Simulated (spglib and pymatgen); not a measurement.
## Ho(PRu)$_{2}$ in I4/mmm

Space group I4/mmm (No. 139); a = 4.031 Å, b = 4.031 Å, c = 9.473 Å, α = 90.00°, β = 90.00°, γ = 90.00°

| atom | site | symmetry | x | y | z |
|---|---|---|---|---|---|
| Ho | 2a | 4/mmm | 0.0000 | 0.0000 | 0.0000 |
| P | 4e | 4mm | 0.0000 | 0.0000 | 0.3751 |
| Ru | 4d | -4m2 | 0.0000 | 0.5000 | 0.2500 |

Question: Do the factor-group analysis of the Γ-point phonons.

Answer: Point group 4/mmm, 5 atoms in the primitive cell, 15 modes. Γ = A1g + B1g + 2Eg + 3A2u + 3Eu. Acoustic: A2u + Eu. IR active: 2A2u + 2Eu. Raman active: A1g + B1g + 2Eg. Silent: none. (Labels as in phonopy's character tables, standard setting.)

Coordinates from mp-567458 of the Materials Project (computed, not measured). Analysis: spglib and pymatgen, 0.01 Å.
